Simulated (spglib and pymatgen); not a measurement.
**Y$_{2}$BiO$_{2}$: a form to analyse**

Space group I4/mmm (No. 139); a = 3.8712 Å, b = 3.8712 Å, c = 13.4726 Å, α = 90.00°, β = 90.00°, γ = 90.00°

| atom | site | symmetry | x | y | z |
|---|---|---|---|---|---|
| Y | 4e | 4mm | 0.0000 | 0.0000 | 0.3316 |
| Bi | 2a | 4/mmm | 0.0000 | 0.0000 | 0.0000 |
| O | 4d | -4m2 | 0.0000 | 0.5000 | 0.2500 |

Question: Which reflections appear in the electron diffraction pattern down [110]?

Answer: one of each Friedel pair, out to 0.86 1/Å (kinematic intensities, thin crystal, no double diffraction; above 0.5 % of the strongest):

| hkl | g (1/Å) | d (Å) | I (%) |
|---|---|---|---|
| 002 | 0.148 | 6.736 | 2.3 |
| 004 | 0.297 | 3.368 | 16 |
| 1 -1 0 | 0.365 | 2.737 | 100 |
| 1 -1 2 | 0.394 | 2.536 | 11 |
| 1 -1 -2 | 0.394 | 2.536 | 11 |
| 006 | 0.445 | 2.245 | 70 |
| 1 -1 6 | 0.576 | 1.736 | 85 |
| 1 -1 -6 | 0.576 | 1.736 | 85 |
| 008 | 0.594 | 1.684 | 5.5 |
| 2 -2 0 | 0.731 | 1.369 | 51 |
| 2 -2 4 | 0.789 | 1.268 | 4.6 |
| 2 -2 -4 | 0.789 | 1.268 | 4.6 |
| 1 -1 10 | 0.827 | 1.209 | 4.9 |
| 1 -1 -10 | 0.827 | 1.209 | 4.9 |
| 2 -2 6 | 0.856 | 1.169 | 18 |
| 2 -2 -6 | 0.856 | 1.169 | 18 |

Coordinates from mp-1070510 of the Materials Project (computed, not measured). Worked out with spglib and pymatgen to 0.01 Å.
